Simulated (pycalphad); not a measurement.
Source of the numbers: pycalphad with the COST 507 light-alloy database (1999); pressure 1 atm. The data set is of 1999 and partly superseded.

## Al-4.648Ce (wt.%): equilibrium cooling sequence

| T (K) | phases above | phases below |
|---|---|---|
| 925.6 | LIQUID | FCC_A1 + LIQUID |
| 897.0 | FCC_A1 + LIQUID | AL11_CEND3L + FCC_A1 |

Changes were sought between steps of 50 K, so a narrower field can be missed.

Database names, with the compositions (at.%) that they take in these runs: AL11_CEND3L: Al 79 Ce 21. FCC_A1 is fcc.
